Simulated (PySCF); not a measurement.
Gas-phase reaction: SiF₄ + 6 Cl ⇌ SiCl₃F + 3 ClF

Computed with PySCF and rigid-rotor harmonic-oscillator thermochemistry at 1 bar. † marks an energy on the PBE0/def2-TZVP geometry and frequencies. Open shells (unrestricted): Cl (multiplicity 2, electronic degeneracy 6); the rest are closed-shell singlets. Spin-orbit splitting is ignored; it lowers the true energy and changes the entropy of Cl. B3LYP is the form with VWN-RPA correlation. The harmonic model lacks anharmonicity and excited electronic states, which grow with temperature; levels with a mode under 35 cm⁻¹ are left out.

ΔH° and ΔS° at 298 K: B3LYP/def2-TZVP† -156 kJ, -309 J/K; BLYP/def2-TZVP† -207 kJ, -309 J/K; HF/def2-TZVP† 354 kJ, -309 J/K; PBE0/def2-SVP† -197 kJ, -309 J/K.

**Question.** With the heat capacities included, give log10 K (1 bar) at 800, 1000, 1200, 2000, 2500 K from B3LYP/def2-TZVP†, BLYP/def2-TZVP†, HF/def2-TZVP†, PBE0/def2-SVP†.

**Answer.** 
```csv
T (K),B3LYP/def2-TZVP†,BLYP/def2-TZVP†,HF/def2-TZVP†,PBE0/def2-SVP†
800,-6.2,-2.9,-39.5,-3.5
1000,-8.4,-5.7,-35.0,-6.2
1200,-9.8,-7.6,-32.0,-8.0
2000,-12.8,-11.5,-26.1,-11.7
2500,-13.7,-12.7,-24.4,-12.9
```
